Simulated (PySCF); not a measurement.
BClH4O2SSi, SMILES Cl[SiH2]SB(O)O.

The structure is a stationary point at B3LYP-D3(BJ)/def2-SVP. This is a generated structure with no PubChem entry under its InChIKey; it may be hypothetical. The values are those of a single conformer.

Computed with PySCF with B3LYP-D3(BJ)/def2-SVP.

Frequencies are harmonic and unscaled.

Computed normal modes with their intensities:
```tsv
mode	ν (cm⁻¹)	IR (km/mol)	Raman (Å⁴/amu)	depolarisation	moving atoms (share of kinetic energy)
1	36	3.3	0.9	0.74	O 62 %, Cl 17 %, S 11 %
2	65	0.1	0.9	0.72	O 45 %, Cl 33 %, H 8 %
3	132	3.3	1.0	0.56	Si 34 %, O 23 %, S 17 %, H 14 %, Cl 9 %
4	182	7.6	3.6	0.69	Cl 31 %, S 30 %, Si 20 %, O 13 %
5	326	1.1	4.1	0.40	O 52 %, Si 20 %, H 13 %, B 12 %
6	394	13.5	1.1	0.38	O 48 %, S 32 %, H 17 %
7	451	163.1	1.0	0.75	H 86 %, B 11 %
8	496	46.9	11.8	0.07	Si 36 %, S 35 %, Cl 19 %
9	505	20.2	1.5	0.71	H 78 %, O 11 %, B 9 %
10	560	100.4	4.5	0.72	Si 50 %, Cl 26 %, H 12 %, S 10 %
11	578	5.2	4.7	0.74	H 62 %, Si 17 %, S 8 %
12	598	76.0	1.9	0.74	B 62 %, O 18 %, H 17 %
13	632	63.1	5.3	0.13	O 32 %, S 24 %, H 23 %, B 18 %
14	722	1.0	17.0	0.73	H 97 %
15	867	296.7	13.3	0.74	H 90 %, Si 8 %
16	946	138.1	15.5	0.72	H 96 %
17	988	138.6	3.6	0.41	H 68 %, O 29 %
18	1006	93.2	2.5	0.69	H 72 %, O 27 %
19	1280	508.5	0.3	0.28	B 59 %, O 23 %, H 17 %
20	1466	256.6	0.3	0.71	B 72 %, O 25 %
21	2256	97.1	190.6	0.13	H 97 %
22	2276	86.0	108.1	0.41	H 96 %
23	3833	98.1	153.0	0.30	H 94 %
24	3870	105.9	74.3	0.27	H 94 %
```
